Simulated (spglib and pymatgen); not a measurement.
Total pair distribution g(r) of the ideal crystal, all pairs weighted alike, broadened by a Gaussian of σ = 0.08 Å:

(r (Å), g(r)): (2.2, 0.00); (2.3, 0.08); (2.4, 0.41); (2.5, 0.43); (2.6, 0.22); (2.7, 1.70); (2.8, 5.32); (2.9, 4.14); (3.0, 0.91); (3.1, 0.45); (3.2, 1.90); (3.3, 1.92); (3.4, 0.50); (3.5, 0.41); (3.6, 1.03); (3.7, 1.42); (3.8, 1.10); (3.9, 0.45); (4.0, 0.44); (4.1, 0.73); (4.2, 0.29); (4.3, 0.15); (4.4, 0.37); (4.5, 0.66); (4.6, 1.38); (4.7, 1.22); (4.8, 0.38); (4.9, 0.45); (5.0, 0.62); (5.1, 0.61); (5.2, 0.95); (5.3, 1.93); (5.4, 2.72); (5.5, 2.57); (5.6, 0.79); (5.7, 0.30); (5.8, 1.25); (5.9, 2.07); (6.0, 1.17)

Q: Which structure gives this pair distribution?
(A) Er2MgNi2, P4/mbm (No. 127), a = b = 7.2567 Å, c = 3.6648 Å, α = β = γ = 90.00°
(B) NdMgNi4, F-43m (No. 216), a = b = c = 7.0258 Å, α = β = γ = 90.00°
(C) TbMgNi, Cmcm (No. 63), a = 3.6242 Å, b = 17.7291 Å, c = 3.9468 Å, α = β = γ = 90.00°
(D) PrMgNi4, F-43m (No. 216), a = b = c = 7.0487 Å, α = β = γ = 90.00°

A: A, Er2MgNi2, P4/mbm (No. 127), a = b = 7.2567 Å, c = 3.6648 Å, α = β = γ = 90.00°

Other candidates: NdMgNi4, DFT-relaxed, Materials Project mp-11194; TbMgNi, DFT-relaxed, Materials Project mp-1077298; PrMgNi4, DFT-relaxed, Materials Project mp-13436.

Structure: Materials Project mp-1205516, relaxed with DFT. Worked out with spglib and pymatgen to 0.01 Å.
